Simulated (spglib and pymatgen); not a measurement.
# Cr2GeC: one structure

Given:

```
CELL_PARAMETERS angstrom
      2.98202     0.00000     0.00000
     -1.49101     2.58251     0.00000
      0.00000     0.00000    12.21743
ATOMIC_POSITIONS crystal
  Cr 0.66667 0.33333 0.58878
  Cr 0.33333 0.66667 0.41122
  Cr 0.33333 0.66667 0.08878
  Cr 0.66667 0.33333 0.91122
  Ge 0.66667 0.33333 0.25000
  Ge 0.33333 0.66667 0.75000
  C  0.00000 0.00000 0.50000
  C  0.00000 0.00000 0.00000
```

Question: Find the space group, the conventional cell and the occupied Wyckoff positions.

Answer: Hexagonal, point group 6/mmm, Pearson symbol hP8; the primitive cell holds 8 atoms. Sites, in one of the equivalent choices of origin:

Space group P6₃/mmc (No. 194); a = b = 2.9820 Å, c = 12.2174 Å, α = β = 90.00°, γ = 120.00°

```
atom  site  symmetry       x       y       z
----  ----  --------  ------  ------  ------
Cr      4f       3m.  0.3333  0.6667  0.0888
Ge      2d      -6m2  0.6667  0.3333  0.2500
C       2a      -3m.  0.0000  0.0000  0.0000
```

Coordinates from mp-19821 of the Materials Project (computed, not measured). Worked out with spglib and pymatgen to 0.01 Å.
